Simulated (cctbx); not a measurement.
# Diagnosing a refinement

Cell a = 9.3670 Å, b = 8.2660 Å, c = 4.7950 Å, α = 90.00°, β = 118.52°, γ = 90.00°; space group C2/m (no. 12). The compound is SmZn2Cu10.

The data are simulated with cctbx, not measured: Mo Kα, λ = 0.71073 Å, to d = 0.77 Å, 50 % of the full sphere, strongest reflection 70000 counts, noise from counting, a 1.5 % proportional error and a noise floor of 4 counts (s.d.); no absorption, and some extinction, which the refinements don't model.

An isotropic refinement with weights 1/σ² prints:

```text
Rint 0.014, 362 unique reflections to 0.77 A
cycle     R1     wR2    GooF  max shift (A)
   1  0.3590  0.7041  36.129   0.15266
  10  0.0127  0.0729   3.739   0.00034
final R1 0.0127 wR2 0.0729 GooF 3.740  parameters 16  data/parameter 22.6
atom        x        y        z      Ueq    occ   su(xyz)  su(Uiso or U11)
Sm1    0.00000  0.00000  0.00000   0.0117  1.000  0.00000  0.0002
Zn1    0.75000  0.75000  0.00000   0.0153  1.000  0.00000  0.0003
Cu1    0.00000  0.78634  0.50000   0.0195  1.000  0.00020  0.0003
Cu2    0.27830  0.50000  0.28092   0.0199  1.000  0.00035  0.0004
Cu3    0.13833  0.50000  0.65094   0.0186  1.000  0.00035  0.0003
Cu4    0.00000  0.35482  0.00000   0.0194  1.000  0.00019  0.0004
Cu5    0.25000  0.75000  0.50000   0.0177  1.000  0.00000  0.0004
Cu6    0.14789  0.50000  0.17796   1.0000  1.000  0.00628  0.0316
difference map: max 0.67 min -0.73 rms 0.20
Q1    0.0000  0.0671  0.5000    4    0.68  1.21 A from Cu1
Q2    0.0000  0.3371  0.0000    4    0.60  0.15 A from Cu4
Q3    0.1000  0.0625  0.6000    8    0.55  1.13 A from Cu2
Q4    0.0004  0.3352  0.3899    8    0.47  1.14 A from Cu1
Q5    0.0274  0.5000  0.7282    4    0.46  1.26 A from Cu3
Q6    0.0629  0.1523  0.5297    8    0.43  0.74 A from Cu1
```

**Question.** Can this result stand? If not, what is the likely fault?

Mend it. The fault: spurious atom: Cu6. Against the right model at the same level, R1 goes from 0.0082 to 0.0127 and GooF from 0.96 to 3.74 and Cu6 takes U = the program's ceiling. A site with no density behind it hides by a very large U or drifts.

The compound is SmZn2Cu10. The right model at the same level gives:

```text
Rint 0.014, 362 unique reflections to 0.77 A
cycle     R1     wR2    GooF  max shift (A)
   1  0.1109  0.2963  15.139   0.05419
   2  0.0082  0.0189   0.964   0.00000
final R1 0.0082 wR2 0.0189 GooF 0.964  parameters 13  data/parameter 27.8
atom        x        y        z      Ueq    occ   su(xyz)  su(Uiso or U11)
Sm1    0.00000  0.00000  0.00000   0.0119  1.000  0.00000  0.0001
Zn1    0.75000  0.75000  0.00000   0.0155  1.000  0.00000  0.0001
Cu1    0.00000  0.78634  0.50000   0.0198  1.000  0.00005  0.0001
Cu2    0.27817  0.50000  0.28084   0.0201  1.000  0.00009  0.0001
Cu3    0.13857  0.50000  0.65114   0.0189  1.000  0.00009  0.0001
Cu4    0.00000  0.35468  0.00000   0.0195  1.000  0.00005  0.0001
Cu5    0.25000  0.75000  0.50000   0.0179  1.000  0.00000  0.0001
difference map: max 0.33 min -0.38 rms 0.10
Q1    0.2073  0.0000  0.5069    4    0.35  0.96 A from Cu2
Q2    0.0278  0.5000  0.7416    4    0.30  1.30 A from Cu3
Q3    0.0000  0.0697  0.5000    4    0.30  1.19 A from Cu1
Q4    0.0414  0.2694  0.9147    8    0.29  0.98 A from Cu4
Q5    0.1183  0.5000  0.9270    4    0.29  1.42 A from Cu3
Q6    0.0884  0.5000  0.3193    4    0.28  1.43 A from Cu3
```

This is a model crystal, built by substitution and not relaxed, with assumed displacement parameters.

Run times and hardware (cctbx, SmZn2Cu10), all on 1 thread of Arm Neoverse V2, shared host:

| run | wall time |
| --- | --- |
| refinement | 0.31 s |
| refinement (altered settings) | 0.68 s |

[Middle refinement cycles are left out of these outputs.]

[Logs are printed without paths, hosts, clocks, repeated set-up lines and the standing remarks that a program may print on its own settings, such as how far it seeks lower states.]
